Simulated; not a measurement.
The crystal is Sb (honeycomb monolayer).

The cell holds 2 atoms: 2 Sb. Its edges and angles: a = 4.081 Å, b = 4.081 Å, c = 26.500 Å, α = 90.0°, β = 90.0°, γ = 120.0°. Vacuum lies along c.

```
Sb
1.0
     4.08064    0.00000    0.00000
    -2.04032    3.53394    0.00000
     0.00000    0.00000   26.50000
Sb
2
Direct
  0.33333 0.66667 0.53099
  0.66667 0.33333 0.46901
```

The structure was relaxed with PBE-D3(BJ). The runs that relaxed it are not among those shown. Spin-orbit coupling is left out unless a run names it.

Gaps computed with an electronic-structure code without a self-energy: PBE 1.21 eV and HSE06 1.79 eV.

**Question.** Estimate the G0W0@PBE gap with 3×3×1 mesh, 454 empty bands, screening to 65 eV, PAW set soft_1 files.

About 1.59 eV: on its mesh the run moves the gap from 1.19 eV by +0.39 eV. Among the scalar-relativistic levels given, HSE06 is nearest (+0.20 eV). Bands and cutoff are finite, so the gap is not at the basis limit. The miss can reach some tenths of an eV and take either sign; the mesh is an error of its own. The mesh in the plane is coarse for a sheet; gap and any exciton binding can still move on denser ones. The many-body steps are scalar-relativistic: spin-orbit coupling is not in them.

Measured cost of this study's runs, whether or not they are used above (Sb, 2 atoms, cutoff 420 eV), all on 4 threads of Arm Neoverse V1, shared host:

| run | level | k-mesh | empty bands | screening cutoff | frequencies | wall time |
| --- | --- | --- | --- | --- | --- | --- |
| SCF and bands | PBE | 6×6×1 | – | – | – | 2.2 s |
| G0W0 | PBE | 3×3×1 | 454 | 65 eV | contour deformation | 29 s |
| SCF and bands | HSE06 | 3×3×1 | – | – | – | 20 s |

[Paths, hosts, dates, memory and timing lines, banners, echoed tables and standing remarks are left out of the program output.]

[Logs are printed without paths, hosts, clocks, repeated set-up lines and the standing remarks that a program may print on its own settings, such as how far it seeks lower states.]

[Runs of the session that timed out or met a known fault of the program may be left out.]

[Cells called generated may have been cut or substituted from an entry of the Crystallography Open Database or the Materials Project.]

[Hosts, paths, dates, database ids (printed as entryN), source tags and the programs' standing remarks are cut or masked in the printed files.]
